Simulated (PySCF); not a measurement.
Gas-phase reaction: CH3CCl3 + Cl → 3 H + 2 CCl2

Energies from PySCF (xtb for GFN2), thermal terms from the rigid-rotor harmonic-oscillator model, ideal gas at 1 bar. † marks an energy on the PBE0/def2-TZVP geometry and frequencies; other levels use their own. CCSD(T) freezes the core. Open shells (unrestricted): Cl (multiplicity 2), H (multiplicity 2); the rest are closed-shell singlets. GFN2 has no spin-polarisation term. Spin-orbit splitting is ignored; it lowers the true energy and changes the entropy of Cl. B3LYP is the form with VWN-RPA correlation. CCSD(T) isn't extrapolated to the basis-set limit. Warning, large T1 diagnostic: CCl2 (CCSD(T)/def2-SVP†).

```
level               ΔH°(298 K), kJ
------------------  --------------
B3LYP/def2-TZVP†              1104
BLYP/def2-TZVP†               1040
CCSD(T)/def2-SVP†             1150
GFN2-xTB                      1200
PBE/def2-SVP                   [?]
PBE/def2-TZVP†                 [?]
PBE0/def2-QZVP†               1114
PBE0/def2-SVP†                 [?]
ωB97X-V/def2-TZVP†             [?]
```

### Question
What belongs in the gaps?

### Answer

- PBE/def2-SVP, ΔH°(298 K), kJ: 1090
- PBE/def2-TZVP†, ΔH°(298 K), kJ: 1053
- PBE0/def2-SVP†, ΔH°(298 K), kJ: 1155
- ωB97X-V/def2-TZVP†, ΔH°(298 K), kJ: 1139
